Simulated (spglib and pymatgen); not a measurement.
```cif
data_F4FeRb
_chemical_formula_sum 'Rb1 Fe1 F4'
_space_group_name_H-M_alt 'P4/mmm'
_space_group_IT_number 123
_space_group_name_Hall '-P 4 2'
_cell_length_a 3.89406
_cell_length_b 3.89406
_cell_length_c 6.37808
_cell_angle_alpha 90.000
_cell_angle_beta 90.000
_cell_angle_gamma 90.000
loop_
_atom_site_label
_atom_site_type_symbol
_atom_site_symmetry_multiplicity
_atom_site_Wyckoff_symbol
_atom_site_fract_x
_atom_site_fract_y
_atom_site_fract_z
_atom_site_occupancy
Rb1 Rb 1 a 0.00000 0.00000 0.00000 1
Fe1 Fe 1 d 0.50000 0.50000 0.50000 1
F1 F 2 h 0.50000 0.50000 0.20405 1
F2 F 2 e 0.00000 0.50000 0.50000 1
```

Do the factor-group analysis of the Γ-point phonons.

Point group 4/mmm, 6 atoms in the primitive cell, 18 modes. Γ = A1g + Eg + 4A2u + B2u + 5Eu. Acoustic: A2u + Eu. IR active: 3A2u + 4Eu. Raman active: A1g + Eg. Silent: B2u. (Labels as in phonopy's character tables, standard setting.)

Can this crystal be polar, piezoelectric or chiral, and how many independent tensor components has it?


| Item | Value |
|---|---|
| Point group | 4/mmm |
| Centre of inversion | yes |
| Chiral (Sohncke) group | no |
| Spontaneous polarisation | forbidden |
| Dielectric tensor | 2 independent; non-zero ε11, ε22, ε33 |
| Piezoelectric tensor | all zero |
| Elastic tensor | 6 independent; non-zero C11, C12, C13, C22, C23, C33, C44, C55, C66 |

(Cartesian frame: a along x, b in the xy plane; Voigt indices.)

Coordinates from mp-556646 of the Materials Project (computed, not measured). Analysis: spglib and pymatgen, 0.01 Å.
